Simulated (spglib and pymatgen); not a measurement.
The cell below is in an arbitrary setting: basis, origin, orientation and order of atoms are not standard.

```xyz
24
Lattice="-4.7695 8.2610 0.0000 -14.3085 8.2610 0.0000 9.5390 0.0000 6.1681" Properties=species:S:1:pos:R:3 pbc="T T T"
Al    -5.1978     5.4200     0.0006
Al    -5.1977    10.9273     3.0847
Ni    -9.9672     8.1736     2.4529
Ni    -0.4282     8.1736     5.5369
S     -5.1978     5.4200     2.2260
S     -8.2254     7.3675     1.0150
S     -2.0492     3.8900     2.1135
S     -9.7179    15.6967     5.1975
S     -5.4470     8.9116     2.1135
S     -2.1700     8.9797     4.0991
S     -8.3461    12.4571     5.1975
S     -5.1977    10.9273     5.3101
S    -16.3057    15.3292     1.0150
S      2.4710     4.6280     5.1975
S     -8.3982     9.2790     4.0991
S     -0.2554     6.2621     4.0991
S    -12.8664    11.7192     2.1135
S    -10.1400    10.0851     1.0150
Y    -12.8306     9.4193     0.4258
Y     -2.9387     6.3167     3.5099
Y     -7.4567    10.0305     0.4258
Y    -11.8733    15.1890     3.5099
Y    -10.3201    11.2761     3.5099
Y    -14.3838    13.3320     0.4258
```

Problem. Find the space group, the conventional cell and the occupied Wyckoff positions.

Solution. Hexagonal, point group 6, Pearson symbol hP24; the primitive cell holds 24 atoms. Sites, in one of the equivalent choices of origin:

Space group P6₃ (No. 173); a = b = 9.539 Å, c = 6.168 Å, α = β = 90.00°, γ = 120.00°

```csv
atom,site,symmetry,x,y,z
Y,6c,1,0.3756,0.2248,0.2224
Al,2b,3..,0.3333,0.6667,0.1535
Ni,2a,3..,0.0000,0.0000,0.0511
S,6c,1,0.0976,0.2314,0.3179
S,6c,1,0.5185,0.0893,0.4960
S,2b,3..,0.6667,0.3333,0.0143
```

The structure is the DFT-relaxed one (GGA, GGA+U or r2SCAN) of Materials Project entry mp-1190741. Analysis: spglib and pymatgen, 0.01 Å.
